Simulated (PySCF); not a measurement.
Gas-phase reaction: MgF2 + 2 BrF ⇌ MgBr2 + 2 F2

Method: PySCF energies plus ideal-gas RRHO corrections (1 bar). S°(298 K) at PBE0/def2-TZVP differs from the NASA 1993 table for MgF2 (-10 J/mol/K), MgBr2 (-5 J/mol/K); whether the harmonic model or the table's entry is off was not settled. † marks an energy on the PBE0/def2-TZVP geometry and frequencies; other levels use their own. CCSD(T) freezes the core. 6-31G* has spherical d functions here. All species are closed-shell singlets. B3LYP is the form with VWN-RPA correlation. For Mg the outer core is correlated in a valence basis, which is rough. Br: all electrons, no relativistic terms. CCSD(T) isn't extrapolated to the basis-set limit; its ΔH°(298 K) is 478.5 kJ in def2-SVP and 517.0 kJ in def2-TZVPP. The harmonic model lacks anharmonicity and excited electronic states, which grow with temperature; levels with a mode under 35 cm⁻¹ are left out. Soft modes under 120 cm⁻¹ make the harmonic entropy rough for MgBr2.

```csv
level,"ΔE electronic, kJ","ΔH°(298 K), kJ","ΔS°(298 K), J/K","ΔG°(1600 K), kJ"
B3LYP/6-31G*,487,488,-6,498
B3LYP/def2-TZVP†,541,542,-5,550
CCSD(T)/def2-SVP†,477,478,-5,487
CCSD(T)/def2-TZVPP†,516,517,-5,525
HF/def2-TZVP†,542,543,-5,551
PBE/def2-SVP,487,488,-7,499
PBE0/def2-QZVP†,534,536,-5,544
```
ΔH° is lowest at CCSD(T)/def2-SVP† and highest at HF/def2-TZVP†. No reference value is set beside these.
